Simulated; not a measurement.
## Window, cutoff, shift and broadening in a BSE run on ZnAs2 (P2_1/c)

Aim: move BSE settings away from a base run on ZnAs2 (P2_1/c) and see what follows.

Main program and level: unnamed code; Bethe-Salpeter equation with static RPA screening on r2SCAN, plane waves, PAW.

## Step 1: The structure

It takes space group P2_1/c (No. 14, monoclinic). Conventional cell: a = 9.287 Å, b = 7.691 Å, c = 8.010 Å, α = 90.00°, β = 102.28°, γ = 90.00°. Nearest to Zn lie 4 As at 2.46 to 2.53 Å. Nearest to Zn lie 4 As at 2.42 to 2.50 Å. Nearest to As lie 2 As at 2.41 to 2.42 Å and 2 Zn at 2.45 to 2.50 Å. Nearest to As lie 2 As at 2.42 to 2.45 Å and 2 Zn at 2.46 to 2.51 Å. As has 2 As at 2.41 Å and 2 Zn at 2.42 to 2.43 Å nearest. Nearest to As lie 2 As at 2.41 to 2.45 Å and 2 Zn at 2.50 to 2.53 Å. Farther neighbours are not listed.

The cell and positions come from the Crystallography Open Database and are kept as given unless a step says otherwise. The default PAW set here is soft_2. Its files were made with PBE.

The rigid shift of the empty bands comes from a G0W0 run on this crystal that is not shown here. Each variant departs from the base; the input differences are printed against the step before.

## Step 2: 2×2×2 mesh, bands v28 to c12, scissors 0.391 eV, screening to 150 eV, broadening 0.15 eV

Light makes an electron and a hole together. The Bethe-Salpeter equation adds their screened attraction and their exchange, in a window of bands around the gap. The screening is rebuilt for this mesh, statically, with 908 empty bands and 150 eV, which need not match the G0W0 run that gave the shift.

input.yaml reads:

```yaml
crystal:
  lattice:
    - [9.287, 0.0, 0.0]
    - [0.0, 7.691, 0.0]
    - [-1.7036414537, 0.0, 7.8267302111]
  atoms:
    - { symbol: Zn, position: [0.3925, 0.0963, 0.2207] }
    - { symbol: Zn, position: [0.6075, 0.5963, 0.2793] }
    - { symbol: Zn, position: [0.6075, 0.9037, 0.7793] }
    - { symbol: Zn, position: [0.3925, 0.4037, 0.7207] }
    - { symbol: Zn, position: [0.0809, 0.7479, 0.3957] }
    - { symbol: Zn, position: [0.9191, 0.2479, 0.1043] }
    - { symbol: Zn, position: [0.9191, 0.2521, 0.6043] }
    - { symbol: Zn, position: [0.0809, 0.7521, 0.8957] }
    - { symbol: As, position: [0.2414, 0.4918, 0.4368] }
    - { symbol: As, position: [0.7586, 0.9918, 0.0632] }
    - { symbol: As, position: [0.7586, 0.5082, 0.5632] }
    - { symbol: As, position: [0.2414, 0.0082, 0.9368] }
    - { symbol: As, position: [0.3803, 0.4224, 0.2226] }
    - { symbol: As, position: [0.6197, 0.9224, 0.2774] }
    - { symbol: As, position: [0.6197, 0.5776, 0.7774] }
    - { symbol: As, position: [0.3803, 0.0776, 0.7226] }
    - { symbol: As, position: [0.0691, 0.2532, 0.3919] }
    - { symbol: As, position: [0.9309, 0.7532, 0.1081] }
    - { symbol: As, position: [0.9309, 0.7468, 0.6081] }
    - { symbol: As, position: [0.0691, 0.2468, 0.8919] }
    - { symbol: As, position: [0.2401, 0.013, 0.4345] }
    - { symbol: As, position: [0.7599, 0.513, 0.0655] }
    - { symbol: As, position: [0.7599, 0.987, 0.5655] }
    - { symbol: As, position: [0.2401, 0.487, 0.9345] }
kpoints:
  mp_grid: { grid: [2, 2, 2] }
hamiltonian:
  xc: r2scan
scf:
  occupations: { method: fixed }
gw:
  n_empty_bands: 908
  ecut_chi: 150
  qp_bands: [v1, c1]
  qp_kpoints: []
  bse:
    transition_bands: [v28, c12]
    qp_source: scissors
    spin: both
    broadening: 0.15
    e_max: 7
    de: 0.05
    n_excitons: 12
    scissors: 0.391
```

The run is started by

```console
dft run input.yaml --threads 3 --pin off --max-ram 92160MiB --backend cuda --events-out ev --progress --plain --runs-dir out --devices 1 --max-vram 13GiB
```

Numbers of over 12 decimals in the logs are rounded to 6 here.

The program printed:

```text
GPUs: using 1 of 1 available (devices: 1).
Engine: dft, x86_64-unknown-linux-gnu
Pseudopotentials: kind: paw
Pseudopotential: Zn, paw, valence charge 12, recommended cutoff 500 eV (meta_gga), Zn.paw
Pseudopotential: As, paw, valence charge 15, recommended cutoff 500 eV (meta_gga), As.paw
Functional definition: r2SCAN
  parameter k0 = 0.174
  parameter k1 = 0.065
  parameter a1 = 4.9479
  exchange = r2scan_x(k0 = k0, k1 = k1, a1 = a1)
  correlation = r2scan_c
device memory: the entry about to start is reckoned to put 6.2 GiB on a device that reports 49.5 GiB free (of which the cap on the GPU budget leaves the run 13.0 GiB)
GPU FFT provider: cuFFT
GPU libraries: cuBLAS 13.8.2, cuFFT 12.4.0, cuSOLVER 12.3.4
Crystal: 24 atoms, lattice volume = 559.035 Å³
Basis set: ecut = 500 eV, 14167 PW (Γ), exchange–correlation on 288×240×240 points (64 copies of the dense FFT grid, shifted against one another)
Bands: 202, of which v1, the nominal top of the filled ones, is band 168 counted from 1 (167 counted from 0)
Symmetry: 4 space group operations
Space group: P21/c (ITA 14), of the structure as read, at distance tolerance 8.2e-5 Å
k-points: 8
Non-local potential: Zn, projectors of the file, l = 0: 2, l = 1: 2, l = 2: 3, l = 3: 1
Non-local potential: As, projectors of the file, l = 0: 2, l = 1: 2, l = 2: 3, l = 3: 1
PAW form: soft (Blöchl's): semilocal exchange-correlation on the pseudo side does not see the compensation charge
PAW frozen core: Zn, regenerated for the run's functional (the file was generated under x = pbe(κ = 0.804, μ = 0.219515), c = pbe(β = 0.066725))
PAW frozen core: As, regenerated for the run's functional (the file was generated under x = pbe(κ = 0.804, μ = 0.219515), c = pbe(β = 0.066725))
PAW one-centre angular grid: Zn, 590 points (default); XC on 261 of its mesh's 2673 points in the sphere
PAW one-centre angular grid: As, 590 points (default); XC on 160 Gauss nodes
Initial density: superposition of atomic densities (neutral atoms: chi_scale 0, normalization atom), corrected by the library's trained network
Initial wavefunctions: pseudopotential atomic-orbital guess
GPU buffer pool allocated for 259200 grid points (all kernels)
GPU transforms: local potential and band sums: pruned to the plane-wave sphere, on 72×60×60
Functional: x = r2scan, c = r2scan; τ floored in thin density (d = 2e-4 eV/Å³)
SCF iter   1: F=—  HF=-104443.379032 eV  |F-HF|=—  |Δ(HF+E_count)|=         —  Δρ=1.14e-2  dr2=4.02e-1  dr2_τ=5.12e-2  ethr=1.77e-3  ⟨swp⟩=5.0  Hψ=5170  notcnv=0  defer=251
preconditioner: auto → Resta (q_TF=auto, 2.506 Å⁻¹)  ε∞=4.8  [insulator: Δε(μ)=0.517 eV  Ē_g=10.665 eV  n_scr=150 (ndim 8)  ℏωp=20.8 eV  f_vac=0.120  ε∞_Penn≈4.8]
SCF iter   2: F=—  HF=-104443.409494 eV  |F-HF|=—  |Δ(HF+E_count)|=   3.05e-2  Δρ=2.27e-3  dr2=2.80e-2  dr2_τ=1.55e-3  ethr=1.20e-4  ⟨swp⟩=2.1  Hψ=2750  notcnv=0  defer=250
SCF iter   3: F=—  HF=-104443.396748 eV  |F-HF|=—  |Δ(HF+E_count)|=   1.27e-2  Δρ=2.63e-3  dr2=2.51e-2  dr2_τ=9.88e-5  ethr=8.34e-6  ⟨swp⟩=2.1  Hψ=2021  notcnv=0  defer=254
SCF iter   4: F=—  HF=-104443.395869 eV  |F-HF|=—  |Δ(HF+E_count)|=   8.80e-4  Δρ=8.41e-4  dr2=4.07e-3  dr2_τ=3.56e-5  ethr=7.48e-6  ⟨swp⟩=2.0  Hψ=1981  notcnv=0  defer=254
SCF iter   5: F=—  HF=-104443.395040 eV  |F-HF|=—  |Δ(HF+E_count)|=   8.28e-4  Δρ=2.51e-4  dr2=4.72e-4  dr2_τ=4.41e-6  ethr=1.21e-6  ⟨swp⟩=2.0  Hψ=2749  notcnv=0  defer=254
SCF iter   6: F=—  HF=-104443.395229 eV  |F-HF|=—  |Δ(HF+E_count)|=   1.89e-4  Δρ=1.16e-4  dr2=8.61e-5  dr2_τ=5.94e-7  ethr=1.41e-7  ⟨swp⟩=2.0  Hψ=2075  notcnv=0  defer=229
SCF iter   7: F=—  HF=-104443.395230 eV  |F-HF|=—  |Δ(HF+E_count)|=   8.01e-7  Δρ=6.39e-5  dr2=1.83e-5  dr2_τ=1.95e-7  ethr=2.56e-8  ⟨swp⟩=2.0  Hψ=2187  notcnv=0  defer=229
SCF iter   8: F=—  HF=-104443.395227 eV  |F-HF|=—  |Δ(HF+E_count)|=   3.02e-6  Δρ=1.70e-5  dr2=1.71e-6  dr2_τ=1.57e-8  ethr=5.44e-9  ⟨swp⟩=2.0  Hψ=2025  notcnv=0  defer=229
[...]
device memory: the entry about to start is reckoned to put 12.2 GiB on a device that reports 44.5 GiB free (of which the cap on the GPU budget leaves the run 13.0 GiB)
NSCF: frozen V_eff on 8 k-points
WARN: eigensolver did not converge (k=3): 2 band(s) unlocked after 6 eigensolves, warm-restarted (20 sweeps on the last) at ethr=2.06e-11 eV (storage-precision floor; scheduled 1.00e-12 eV) (lowest unlocked band 1079, counted from 0; max residual 2.91e-4 eV among the unlocked bands, 2.91e-4 eV over every band; other slots of this pass that fall short are told together in one closing line; warning suppressed until the next SCF loop or pass starts)
WARN: eigensolver did not converge in 2 slots of this pass, the one above among them; of largest residual over every band (k=3): 2 band(s) unlocked (lowest unlocked band 1079, counted from 0; max residual 2.91e-4 eV among the unlocked bands, 2.91e-4 eV over every band); of lowest unlocked band (k=3): band 1079
G₀W₀ screening: q 1/8
[... further progress lines ...]
BSE kernel: spin channel 1/2
BSE solve: spin channel 1/2
BSE kernel: spin channel 2/2
BSE solve: spin channel 2/2
device memory: the entry about to start is reckoned to put 1.4 GiB on a device that reports 40.5 GiB free (of which the cap on the GPU budget leaves the run 13.0 GiB)
NSCF: frozen V_eff on 1 k-points
device memory: the entry about to start is reckoned to put 1.4 GiB on a device that reports 31.3 GiB free (of which the cap on the GPU budget leaves the run 13.0 GiB)
NSCF: frozen V_eff on 1 k-points
SCF converged after 10 iterations
Free energy (F): -104443.395229 eV
Harris-Foulkes:  -104443.395229 eV  (|F-HF|=2.65e-8)
Internal energy: -104443.395229 eV  (E = F + TS)
E sigma→0 (E₀):  -104443.395229 eV
Fermi energy:    7.769323 eV
--- Per-component energies (eV) ---
  E_band       = -4365.035486
  E_kinetic    = 2692.844653
  E_local      = -47257.300435  (includes V_loc(G=0)·N_el)
  E_nonlocal   = -5791.262433
  E_hartree    = 23708.529029
  E_xc         = -2179.698365
  E_vxc        = -1782.061406  (∫ρ·V_xc dr)
  E_paw        = -44350.474646  (= ΣΔE_a)
  E_vpaw       = 260.148161  (= ΣTr[D̂ρ^β])
  E_aug_tail   = -0.000514  (compensation charges beyond the density's cutoff)
  E_vtau       = 95.543072  (kinetic-family band-sum trace: ∫τ·v_τ [+ j·A + Jᵃ·Aᵃ] dr)
  E_ewald      = -31241.253045
  E_core_change = -24.779474  (= ΣΔE_core)
  E_smearing   = -0.000000  (= −TS)
  E_closure    = 0.000000  (closes the sum)
  Σ components = -104443.395229   (vs F -104443.395229, Δ=0.00e0)
--- Band table (eV; the first three rows and the last of 8) ---
  k-point 0: bands = [... 164 lower, 6.5570, 7.2582, 7.2707, 7.7693, 8.2627, 8.8198, 9.0228, 9.3747, ... 30 higher]
  k-point 1: bands = [... 164 lower, 6.5196, 6.5196, 6.7473, 6.7473, 9.3290, 9.3290, 9.7035, 9.7035, ... 30 higher]
  k-point 2: bands = [... 164 lower, 6.9477, 6.9477, 7.6589, 7.6589, 8.6971, 8.6971, 9.0024, 9.0024, ... 30 higher]
  k-point 7: bands = [... 164 lower, 6.5667, 6.5667, 6.7868, 6.7868, 9.6640, 9.6640, 9.7587, 9.7587, ... 30 higher]
--- G₀W₀: static screening alone, 8 q-points, 908 empty bands' worth ---
  eigenvalues of the whole cell's RPA ε∞ on this k-mesh (on a slab, of 1 + 4πα/V) = 12.8274, 14.0637, 35.5228; static W/v taken at q = 0 is 0.048593
  band pass: the eigensolver left bands unlocked in 2 slots; of largest residual, k=3: 1 band unlocked, the lowest band 1080 (counted from 1), max residual 2.91e-4 eV over all its bands
  no quasiparticle row is asked (gw.qp_kpoints: []): no self-energy is formed
--- BSE, the full Hamiltonian: transition bands 141..180 (1-based), QP source scissors Δ = 0.3910 eV, η = 0.1500 eV ---
  direct gap over the transition bands E_g = 0.8844 eV
  independent-particle ε₂ (isotropic): the first peak in photon energy that reaches 0.5 of the largest value on the photon grid stands at 0.9000 eV
  singlet: D = 2688 transitions (at most N_k N_v N_c = 8·28·12), matrices of 28.90 MB by symmetry, their asymmetry as assembled 6.29e-18
    solver: dense (2688 poles)
    ε₂ (isotropic): the first peak in photon energy that reaches 0.5 of the largest value on the photon grid stands at 0.8000 eV
    lowest excitons Ω (binding E_g − Ω): Ω1 = 0.7767 eV (0.1077 eV) Ω2 = 1.2424 eV (-0.3581 eV) Ω3 = 1.2889 eV (-0.4045 eV)
  triplet (exchange-off; dark — its exciton energies are the physical product): D = 2688 transitions (at most N_k N_v N_c = 8·28·12), matrices of 28.90 MB by symmetry, their asymmetry as assembled 5.94e-18
    solver: dense (2688 poles)
    ε₂ (isotropic): the first peak in photon energy that reaches 0.5 of the largest value on the photon grid stands at 0.7500 eV
    lowest excitons Ω (binding E_g − Ω): Ω1 = 0.7633 eV (0.1211 eV) Ω2 = 1.2112 eV (-0.3268 eV) Ω3 = 1.2632 eV (-0.3788 eV)
```

The job ended after 93 s (1 × NVIDIA H100 80GB HBM3 (shared by 6 runs) with 3 threads of AMD EPYC 7R13 (Zen 3), shared host; peak memory 6.6 GiB).

In the SCF lines HF is the Harris–Foulkes energy and dr2 the Hartree energy of the density residual, in eV; the loop may stop once dr2 is under the threshold and the program's other checks hold. Hψ counts applications of the Hamiltonian.

This step gave:

| Property | Result |
| --- | --- |
| RPA ε∞ on this mesh (eigenvalues) | 12.83, 14.06, 35.52 |
| lowest singlet exciton | 0.7767 eV |
| binding of the lowest state below the direct gap | 0.1077 eV |
| first strong exciton (over a fiftieth of the strongest listed) | 0.7767 eV |
| direct gap of the transition levels | 0.8844 eV |
| transitions in the window | 2688 |
| lowest triplet exciton | 0.7633 eV |
| triplet binding | 0.1211 eV |

The binding is 0.74 times the screened Coulomb term of one mesh cell (0.15 eV), so it is not shown settled. The estimate is rough where screening is anisotropic.

The lowest singlet stands at 0.777 eV, 0.108 eV under the least direct gap on its mesh.

The ε₂ has structure finer than the step of the table below, so its rows give means over 0.25 eV, whole bins alone (the curve runs from 0 to 7 eV). Peaks (eV: height): BSE xx 1.300: 10.3, 1.950: 11.5, 2.350: 9.64, 3.650: 11.6; BSE yy 2.100: 12.5, 2.600: 14.5, 3.600: 15.5; BSE zz 0.800: 32.3, 1.650: 19.4, 2.200: 14.8, 3.550: 20.4; no interaction, no local fields xx 1.400: 10.0, 2.450: 9.84, 3.150: 9.79, 4.150: 12.8; no interaction, no local fields yy 3.750: 17.7.

Lorentzian half-width 0.15 eV; transition window only. Limits: finite bands, cutoff and mesh; no spin-orbit coupling; coarse k mesh; exciton not shown settled in the k mesh. Table of ε₂ by photon energy; means over each step:

| photon energy (eV) | BSE xx | BSE yy | BSE zz | no interaction, no local fields xx | no interaction, no local fields yy | no interaction, no local fields zz |
| --- | --- | --- | --- | --- | --- | --- |
| 0.25 | 0.362 | 0.0988 | 2.08 | 0.256 | 0.0794 | 1.26 |
| 0.50 | 1.20 | 0.214 | 8.39 | 0.727 | 0.170 | 4.24 |
| 0.75 | 3.42 | 0.372 | 26.7 | 2.37 | 0.289 | 17.5 |
| 1.00 | 3.75 | 0.649 | 13.4 | 3.50 | 0.477 | 19.7 |
| 1.25 | 8.46 | 1.32 | 9.07 | 6.41 | 0.897 | 8.25 |
| 1.50 | 5.80 | 2.41 | 14.7 | 7.24 | 1.74 | 11.7 |
| 1.75 | 6.61 | 6.38 | 13.8 | 4.80 | 3.75 | 17.2 |
| 2.00 | 10.0 | 11.2 | 9.68 | 8.09 | 8.13 | 9.12 |
| 2.25 | 8.77 | 11.0 | 13.4 | 8.06 | 9.71 | 12.0 |
| 2.50 | 7.41 | 12.6 | 8.69 | 8.46 | 8.95 | 9.83 |
| 2.75 | 8.69 | 13.0 | 8.89 | 7.00 | 10.6 | 6.96 |
| 3.00 | 8.91 | 12.9 | 13.1 | 9.05 | 11.3 | 9.49 |
| 3.25 | 8.05 | 12.8 | 15.7 | 9.00 | 13.1 | 12.8 |
| 3.50 | 9.72 | 13.6 | 19.5 | 8.52 | 13.2 | 16.7 |
| 3.75 | 11.3 | 13.4 | 16.1 | 11.4 | 16.7 | 19.8 |
| 4.00 | 10.6 | 10.4 | 10.6 | 12.3 | 14.2 | 17.3 |
| 4.25 | 9.54 | 8.86 | 7.93 | 12.2 | 12.6 | 11.9 |
| 4.50 | 7.82 | 7.04 | 7.60 | 10.9 | 10.0 | 9.85 |
| 4.75 | 6.96 | 7.22 | 6.91 | 9.38 | 9.54 | 8.61 |
| 5.00 | 6.36 | 6.74 | 6.58 | 10.0 | 10.0 | 8.73 |
| 5.25 | 5.12 | 6.20 | 5.19 | 8.35 | 9.30 | 8.00 |
| 5.50 | 4.69 | 4.83 | 4.14 | 7.51 | 7.98 | 6.52 |
| 5.75 | 4.15 | 3.62 | 3.12 | 5.89 | 5.14 | 5.44 |
| 6.00 | 4.36 | 3.32 | 2.16 | 5.59 | 5.00 | 3.88 |
| 6.25 | 3.55 | 2.56 | 1.87 | 4.61 | 3.42 | 2.74 |
| 6.50 | 2.55 | 2.58 | 1.56 | 3.01 | 3.18 | 2.45 |
| 6.75 | 2.20 | 2.17 | 1.47 | 2.32 | 2.71 | 2.00 |

## Step 3: Changed: levels from G0W0

Each level now takes its own G0W0 correction in place of one rigid shift; window or cutoffs may differ too, as the input shows.

input.yaml: that of step 2 with these lines changed.

```diff
@@ -37,14 +37,13 @@
 gw:
-  n_empty_bands: 908
+  n_empty_bands: 1464
   ecut_chi: 150
   qp_bands: [v1, c1]
-  qp_kpoints: []
+  screening: { model: contour_deformation }
   bse:
-    transition_bands: [v28, c12]
-    qp_source: scissors
+    transition_bands: [v18, c12]
+    qp_source: gw
     spin: both
     broadening: 0.15
-    e_max: 7
+    e_max: 5
     de: 0.05
     n_excitons: 12
-    scissors: 0.391
```

The program printed:

```text
GPUs: using 1 of 1 available (devices: 1).
[...]
GPU FFT provider: cuFFT
GPU libraries: cuBLAS 13.8.2, cuFFT 12.4.0, cuSOLVER 12.3.4
Crystal: 24 atoms, lattice volume = 559.035 Å³
Basis set: ecut = 500 eV, 14167 PW (Γ), exchange–correlation on 288×240×240 points (64 copies of the dense FFT grid, shifted against one another)
Bands: 202, of which v1, the nominal top of the filled ones, is band 168 counted from 1 (167 counted from 0)
Symmetry: 4 space group operations
[...]
k-points: 8
[...]
GPU buffer pool allocated for 259200 grid points (all kernels)
[...]
SCF iter   1: F=—  HF=-104443.379032 eV  |F-HF|=—  |Δ(HF+E_count)|=         —  Δρ=1.14e-2  dr2=4.02e-1  dr2_τ=5.12e-2  ethr=1.77e-3  ⟨swp⟩=5.0  Hψ=5170  notcnv=0  defer=251
[...]
0   153      4.9694   -17.6486     2.3359   -15.0179  0.7138     4.6644     4.6746  root
     0   154      5.2245   -17.7535     2.0681   -15.4133  0.7209     4.9444     4.9523  root
     0   155      5.2505   -17.4782     1.9319   -15.2727  0.7194     4.9685     4.9769  root
     0   156      5.2572   -17.2994     2.0269   -14.9996  0.7198     4.9759     4.9842  root
     0   157      5.5023   -17.8431     2.0406   -15.5303  0.7201     5.2220     5.2302  root
     0   158      5.6813   -16.4763     1.7272   -14.4810  0.7252     5.4053     5.4131  root
[...]
7   177     10.6733    -9.4274    -4.1214   -13.7143  0.7384    10.8410    10.8389  root
     7   178     10.6733    -9.4274    -4.1214   -13.7143  0.7384    10.8410    10.8389  root
     7   179     10.8732    -8.8361    -4.1360   -13.1090  0.7403    11.0115    11.0101  root
     7   180     10.8732    -8.8361    -4.1360   -13.1090  0.7403    11.0115    11.0101  root
[...]
direct gap over the transition bands E_g = 0.8832 eV
[...]
solver: dense (1728 poles)
[...]
solver: dense (1728 poles)
[...]
[key lines of the parts left out:]
SCF converged after 10 iterations
Free energy (F): -104443.395229 eV
Fermi energy:    7.769323 eV
```

Elapsed: 6 min, on 1 × NVIDIA H100 80GB HBM3 (shared by 6 runs) with 3 threads; peak memory 10 GiB.

This step gave:

```yaml
rpa_eps_infinity_on_this_mesh_eigenvalues: 12.85, 14.09, 35.57
lowest_singlet_exciton: 0.7760 eV
binding_of_the_lowest_state_below_the_direct_gap: 0.1072 eV
first_strong_exciton_over_a_fiftieth_of_the_strongest_listed: 0.7760 eV
direct_gap_of_the_transition_levels: 0.8832 eV
transitions_in_the_window: 1728
lowest_triplet_exciton: 0.7628 eV
triplet_binding: 0.1204 eV
```

The binding is 0.73 times the screened Coulomb term of one mesh cell (0.15 eV), so it is not shown settled. The estimate is rough where screening is anisotropic.

The lowest singlet stands at 0.776 eV, 0.107 eV under the least direct gap on its mesh; the first exciton run gave 0.777 eV and 0.108 eV.

(Continued in part 2 of 2.)

[Paths, hosts, dates, memory and timing lines, banners, echoed tables and standing remarks are left out of the program output.]

[Logs are printed without paths, hosts, clocks, repeated set-up lines and the standing remarks that a program may print on its own settings, such as how far it seeks lower states.]

[Runs of the session that timed out or met a known fault of the program may be left out.]

[Cells called generated may have been cut or substituted from an entry of the Crystallography Open Database or the Materials Project.]

[Hosts, paths, dates, database ids (printed as entryN), source tags and the programs' standing remarks are cut or masked in the printed files.]
